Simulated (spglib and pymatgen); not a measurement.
# Pr(As₃Ru)₄ in Im-3

Space group Im-3 (No. 204); a = b = c = 8.542 Å, α = β = γ = 90.00°

| atom | site | symmetry | x | y | z |
|---|---|---|---|---|---|
| Pr | 2a | m-3. | 0.0000 | 0.0000 | 0.0000 |
| As | 24g | m.. | 0.0000 | 0.3499 | 0.1498 |
| Ru | 8c | .-3. | 0.2500 | 0.2500 | 0.2500 |

Problem. Can this crystal be polar, piezoelectric or chiral, and how many independent tensor components has it?

Solution. 
```
Property                                                                               Result
------------------------  -------------------------------------------------------------------
Point group                                                                               m-3
Centre of inversion                                                                       yes
Chiral (Sohncke) group                                                                     no
Spontaneous polarisation                                                            forbidden
Dielectric tensor                                       1 independent; non-zero ε11, ε22, ε33
Piezoelectric tensor                                                                 all zero
Elastic tensor            3 independent; non-zero C11, C12, C13, C22, C23, C33, C44, C55, C66
```

(Cartesian frame: a along x, b in the xy plane; Voigt indices.)

Coordinates from mp-1179919 of the Materials Project (computed, not measured). By spglib and pymatgen, symprec 0.01 Å.
